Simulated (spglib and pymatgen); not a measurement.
**Ho₃(CuSn)₄ structure problem**

An unreduced description of a crystal follows.

```
Ho3(CuSn)4
1.0
   -2.44729    -4.13534    -6.84984
   -5.90989   -11.73490    -6.33257
   -0.63152     6.69698     4.97617
Cu Ho Sn
4 3 4
Cartesian
 -0.94952   4.18701   2.92990
 -1.42921   0.50725  -1.31275
 -2.97425   0.16664   0.76036
 -5.31437  -7.20727  -5.47578
 -3.36734  -1.97753  -1.52517
 -2.09725  -3.06903  -5.10443
 -4.92128  -5.06310  -3.19025
 -4.85277  -2.05631  -4.40949
 -5.88314  -9.11967  -7.15576
 -6.73048 -12.26895 -10.06904
 -3.37390  -5.60400  -6.47239
```

### Question
Reduce this cell to its standard setting and name the space group.

### Answer
Orthorhombic, point group mmm, Pearson symbol oI22; the primitive cell holds 11 atoms. Sites, in one of the equivalent choices of origin:

Space group Immm (No. 71); a = 4.422 Å, b = 6.910 Å, c = 14.585 Å, α = β = γ = 90.00°

```tsv
atom	site	symmetry	x	y	z
Ho	2a	mmm	0.0000	0.0000	0.0000
Ho	4j	mm2	0.0000	0.5000	0.1315
Cu	8l	m..	0.0000	0.3113	0.3287
Sn	4i	mm2	0.0000	0.0000	0.2160
Sn	4h	m2m	0.0000	0.2030	0.5000
```

Structure: Materials Project mp-1101850, relaxed with DFT. Worked out with spglib and pymatgen to 0.01 Å.
